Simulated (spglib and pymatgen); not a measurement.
## NaIn in Fd-3m

Space group Fd-3m, origin choice 1 (No. 227); a = b = c = 7.316 Å, α = β = γ = 90.00°

| atom | site | symmetry | x | y | z |
|---|---|---|---|---|---|
| Na | 8b | -43m | 0.5000 | 0.5000 | 0.5000 |
| In | 8a | -43m | 0.0000 | 0.0000 | 0.0000 |

In the conventional cell, repeated periodically, the Na atom at (0.5000, 0.5000, 0.5000) of the first cell is replaced by Sc; no atom relaxes.

Problem. What space group results, and how do the sites split?

Solution. Cubic, point group -43m (order 24, from 48), Pearson symbol cP16. (No energy is implied.) Sites in one of the equivalent settings:

Space group P-43m (No. 215); a = 7.316 Å, b = 7.316 Å, c = 7.316 Å, α = 90.00°, β = 90.00°, γ = 90.00°

```csv
atom,site,symmetry,x,y,z
Na,3d,-42.m,0.0000,0.0000,0.5000
Na,4e,.3m,0.7500,0.7500,0.7500
In,3c,-42.m,0.0000,0.5000,0.5000
In,4e,.3m,0.2500,0.2500,0.2500
In,1a,-43m,0.0000,0.0000,0.0000
Sc,1b,-43m,0.5000,0.5000,0.5000
```

Structure: Materials Project mp-20628, relaxed with DFT. Worked out with spglib and pymatgen to 0.01 Å.
